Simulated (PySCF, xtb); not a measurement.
FH4InN2, SMILES [NH2][In]([NH2])[F].

GFN2-xTB in xtb 6.7.1 at its own geometry gives an orbital gap of 2.76 eV and a dipole moment of 4.27 D.

Geometry: PBE0-D3(BJ)/def2-SVP. The def2 effective core potentials stand for the cores of In; spin–orbit coupling is left out. The values are those of a single conformer.

### Question
What does PySCF with ωB97X/def2-TZVP give? (An estimate is asked for; the answer gives what the named calculation found.)

### Answer
gap 10.31 eV (levels -9.84 and 0.47 eV), dipole 3.92 D.
